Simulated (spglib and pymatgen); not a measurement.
## Y3SiS2 in Immm

Space group Immm (No. 71); a = 4.006 Å, b = 5.634 Å, c = 12.011 Å, α = 90.00°, β = 90.00°, γ = 90.00°

```
atom  site  symmetry       x       y       z
----  ----  --------  ------  ------  ------
Y       4j       mm2  0.5000  0.0000  0.1642
Y       2d       mmm  0.0000  0.5000  0.0000
Si      2a       mmm  0.0000  0.0000  0.0000
S       4i       mm2  0.0000  0.0000  0.3326
```

Decompose the zone-centre vibrations into irreducible representations and say which are IR or Raman active.

Point group mmm, 6 atoms in the primitive cell, 18 modes. Γ = 2Ag + 2B2g + 2B3g + 4B1u + 4B2u + 4B3u. Acoustic: B1u + B2u + B3u. IR active: 3B1u + 3B2u + 3B3u. Raman active: 2Ag + 2B2g + 2B3g. Silent: none. (Labels as in phonopy's character tables, standard setting.)

Structure: Materials Project mp-1216052, relaxed with DFT. (spglib and pymatgen; tolerance 0.01 Å.)
